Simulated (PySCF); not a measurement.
Gas-phase reaction: 2 GaH3 + 2 O2 = Ga2O + 3 H2O

Computed with PySCF and rigid-rotor harmonic-oscillator thermochemistry at 1 bar. † marks an energy on the PBE0/def2-TZVP geometry and frequencies. MP2 and CCSD(T) freeze the core. Open shells (unrestricted): O2 (multiplicity 3); the rest are closed-shell singlets. B3LYP is the form with VWN-RPA correlation. Ga: all electrons, no relativistic terms. GaH3: computed as isolated molecules; such fragments, hydroxides, amides, oligomers or adducts are transient or little studied in the gas. MP2 isn't extrapolated to the basis-set limit. CCSD(T) isn't extrapolated to the basis-set limit.

CCSD(T)/def2-SVP† gives ΔH°(298 K) = -952 kJ.

Task: What do PBE0/def2-SVP†, MP2/def2-TZVPP†, B3LYP/def2-TZVP† give?

Result: PBE0/def2-SVP†: -912 kJ; MP2/def2-TZVPP†: -1105 kJ; B3LYP/def2-TZVP†: -1006 kJ. For scale, ΔH°(298 K) is -952 kJ at this level, -1025 kJ at ωB97M-V/def2-TZVP†, and runs from -1593 to -773 kJ over the 19 levels computed.
